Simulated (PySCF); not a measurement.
Gas-phase reaction: 2 CH₃SiH₂ + SiHCl = 2 H₂CSiH₂ + Cl + SiH₃

Method: PySCF energies (xtb for GFN2) plus ideal-gas RRHO corrections (1 bar). † marks an energy on the PBE0/def2-TZVP geometry and frequencies; other levels use their own. CCSD(T) freezes the core. 6-31G* has spherical d functions here. Open shells (unrestricted): CH₃SiH₂ (multiplicity 2), Cl (multiplicity 2), SiH₃ (multiplicity 2); the rest are closed-shell singlets. GFN2 has no spin-polarisation term. Spin-orbit splitting is ignored; it lowers the true energy and changes the entropy of Cl. B3LYP is the form with VWN-RPA correlation. CH₃SiH₂, SiHCl, H₂CSiH₂: computed as isolated molecules; such fragments, hydroxides, amides, oligomers or adducts are transient or little studied in the gas. CCSD(T) isn't extrapolated to the basis-set limit.

```json
[
 {"level": "B3LYP/def2-TZVP†", "ΔH°(298 K), kJ": "352"},
 {"level": "CCSD(T)/def2-SVP†", "ΔH°(298 K), kJ": "(withheld)"},
 {"level": "GFN2-xTB", "ΔH°(298 K), kJ": "296"},
 {"level": "HF/6-31G*", "ΔH°(298 K), kJ": "361"},
 {"level": "PBE/def2-SVP", "ΔH°(298 K), kJ": "(withheld)"},
 {"level": "PBE/def2-TZVP†", "ΔH°(298 K), kJ": "(withheld)"},
 {"level": "PBE0/def2-QZVP†", "ΔH°(298 K), kJ": "387"},
 {"level": "PBE0/def2-SVP†", "ΔH°(298 K), kJ": "388"},
 {"level": "PBE0/def2-TZVP", "ΔH°(298 K), kJ": "(withheld)"}
]
```

Fill in the missing entries.


- CCSD(T)/def2-SVP†, ΔH°(298 K), kJ: 332
- PBE/def2-SVP, ΔH°(298 K), kJ: 376
- PBE/def2-TZVP†, ΔH°(298 K), kJ: 375
- PBE0/def2-TZVP, ΔH°(298 K), kJ: 387
